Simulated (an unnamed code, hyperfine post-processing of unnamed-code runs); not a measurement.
# Li2Fe5P4O16: isotropic lines and sites in a paramagnetic 7Li spectrum

Calculated values: DFT, PBEsol+U, plane-wave PAW, default files (PAW set soft_2), collinear spin, scalar-relativistic (unnamed code), contact and point-dipole shifts scaled to 298 K with Θ = 0 K (a pure Curie law); spin-only moments, above the ordering temperature.

```xyz
27
Lattice="5.3297 0.0000 0.0000 -1.6122 7.9632 0.0000 -0.1934 -3.1051 7.7083" Properties=species:S:1:pos:R:3 pbc="T T T"
Fe   -0.0372   -0.4749    6.0905
Fe    3.5614    5.3329    1.6179
Fe    0.0000    0.0000    0.0000
Fe    2.5691    1.1533    5.0674
Fe    0.9551    3.7047    2.6409
P     0.6444    2.5112    7.6262
P     2.8797    2.3468    0.0822
P     0.1789    0.4167    3.2255
P     3.3452    4.4413    4.4828
O     3.7717    1.2077    0.6234
O    -0.2475    3.6503    7.0849
O     0.9382    1.4729    6.5415
O     2.5859    3.3851    1.1669
O     1.0551   -0.1494    4.4020
O     2.4691    5.0075    3.3064
O     1.3990   -1.4332    7.1958
O     2.1252    6.2912    0.5126
O     0.7194    1.8085    2.9039
O     2.8047    3.0496    4.8044
O     3.4251   -0.0572    6.5831
O     0.0990    4.9152    1.1252
O     3.0817    5.3667    5.7186
O     0.4425   -0.5087    1.9897
O     4.0112    0.3728    3.5994
O    -0.4871    4.4852    4.1090
Li    3.0397   -0.0922    1.9342
Li    0.4845    4.9503    5.7742
```

7Li MAS at 9.4 T (155.6 MHz), 62.5 kHz, 298 K; contact and dipolar shift alone, no orbital or quadrupolar part; lines under 1.5 % of the strongest are left out. Lines of the NMR spectrum (strongest = 100):

```tsv
position (ppm)	intensity
-725.5	8.3
-323.8	71
78.0	100
479.8	32
881.6	22
1283.4	3.8
```

Q: Find the isotropic shifts among the lines and assign them to the Li sites.

Sidebands are spaced by 402 ppm (the spinning rate over the resonance of 155.6 MHz). An isotropic line need not be the tallest: it is the area-weighted centre of its own family of sidebands, and the one that stays put when the rate is changed. Isotropic shifts: 78 ppm for atom 26 and the 1 atom equivalent to it (3 Fe through links of 81° (1), 95 to 102° (2) and 109° (1)), reduced anisotropy 984 ppm.

Wall times in the study that this comes from, which may hold more runs than are used here (unnamed code, Li2Fe5P4O16, 27 atoms, cutoff 420 eV), all on 4 threads of Intel Xeon Platinum 8488C (Sapphire Rapids), shared host:

| run | level | k-mesh | runs | wall time |
| --- | --- | --- | --- | --- |
| relaxation of atoms and fields at the nuclei | PBEsol+U, spin-polarised | 4×3×3 | 1 | 11 min |
| SCF and fields at the nuclei | PBEsol+U, spin-polarised | 5×4×3 | 4 | 3 to 7.8 min each |
| SCF and fields at the nuclei | LDA+U, spin-polarised | 5×4×3 | 1 | 2.5 min |
| SCF and fields at the nuclei | PBEsol, spin-polarised | 5×4×3 | 1 | 78 s |
| SCF and fields at the nuclei (altered settings) | PBEsol+U, spin-polarised | 5×4×3 | 1 | 4.5 min |

[Logs are printed without paths, hosts, clocks, repeated set-up lines and the standing remarks that a program may print on its own settings, such as how far it seeks lower states.]

[Hosts, paths, dates, database ids (printed as entryN), source tags and the programs' standing remarks are cut or masked in the printed files.]
